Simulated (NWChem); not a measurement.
# fluoroethylene carbonate (C$_{3}$H$_{3}$FO$_{3}$); SMILES F[C@@H]1OC(OC1)=O

```xyz
10

O     -0.5797    -2.1963     0.2466
C     -0.1639    -1.1108     0.0377
O      1.0869    -0.6820     0.2820
C      1.2518     0.6338    -0.2006
C     -0.1799     1.0968    -0.4428
F     -0.6285     1.8328     0.6060
O     -0.8879    -0.0924    -0.5144
H      1.7493     1.2537     0.5568
H      1.8474     0.6217    -1.1269
H     -0.3426     1.6763    -1.3632
```
Atoms are numbered in this order, from 1.

Results from NWChem. Pople sets run with spherical d functions. The geometry was optimised at PBE0/def2-SVP.

For level PBE0/6-31+G*:

- highest occupied level (eV) = -9.18
- orbital gap (eV) = 9.15
- dipole (D) = 4.93

Estimate the same quantities for level PBE0/3-21G.


| Property | Result |
|---|---|
| highest occupied level (eV) | -8.68 |
| orbital gap (eV) | 9.60 |
| dipole (D) | 4.79 |
